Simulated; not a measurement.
Species: C₆H₁₁S, charge 0, multiplicity 2. It need not be the lowest isomer of its formula. 
Geometry from a B3LYP-D3(BJ)/def2-TZVP optimisation:
```xyz
18

C     -0.2028    -1.7744    -0.1178
C      0.8808    -1.2477    -0.9925
C      1.7943    -0.1968    -0.3180
C      1.1652     1.1818    -0.1616
S     -0.3133     1.2926     0.8968
C     -1.5306     0.4003    -0.1242
C     -1.5263    -1.1168     0.0678
H     -0.0100    -2.6841     0.4370
H      0.4652    -0.8030    -1.9054
H      1.5126    -2.0790    -1.3151
H      2.6980    -0.0814    -0.9272
H      2.1097    -0.5695     0.6589
H      1.8779     1.8678     0.2994
H      0.9074     1.5961    -1.1399
H     -2.5053     0.8065     0.1483
H     -1.3534     0.6737    -1.1660
H     -2.2700    -1.5403    -0.6296
H     -1.9031    -1.3468     1.0685
```
Charge 0, spin multiplicity 2.


Quantity: enthalpy of formation at 298 K (from the atomisation energy, B3LYP-D3(BJ)/def2-TZVP harmonic zero-point and thermal terms from the program, and the atoms' enthalpies of formation in the G2/97 table; no spin-orbit terms, and no core term in the frozen-core levels), in kJ/mol. Valence correlation only, unless marked. UHF or UKS for open shells. Spin-orbit coupling is left out. Non-relativistic. The coupled-cluster limit lacks core correlation, which all-electron functionals hold. CBS(X,Y): correlation extrapolated as X^-3; Hartree-Fock from the larger set. [CCSD(T)-MP2]/basis is that difference in the basis named.

```json
[
 {"level": "BLYP-D4/def2-TZVPD", "program": "unnamed code + dftd4", "enthalpy of formation at 298 K (kJ/mol)": "160.3", "minus last row": "32.3"},
 {"level": "B3LYP/def2-TZVPD", "program": "unnamed code", "enthalpy of formation at 298 K (kJ/mol)": "199.9", "minus last row": "71.9"},
 {"level": "PBE0-D4/def2-TZVP", "program": "unnamed code + dftd4", "enthalpy of formation at 298 K (kJ/mol)": "35.0", "minus last row": "-93.0"},
 {"level": "LC-wPBE/def2-TZVPD", "program": "unnamed code", "enthalpy of formation at 298 K (kJ/mol)": "115.2", "minus last row": "-12.8"},
 {"level": "wB97M-V/def2-TZVPD", "program": "unnamed code", "enthalpy of formation at 298 K (kJ/mol)": "105.2", "minus last row": "-22.8"},
 {"level": "MP2/STO-3G", "program": "unnamed code", "enthalpy of formation at 298 K (kJ/mol)": "-90.7", "minus last row": "-218.7"},
 {"level": "RI-MP2/CBS(cc-pV(T+d)Z,cc-pV(Q+d)Z)+[CCSD(T)-MP2]/cc-pV(T+d)Z", "program": "unnamed code", "enthalpy of formation at 298 K (kJ/mol)": "128.0", "minus last row": "0.0"}
]
```
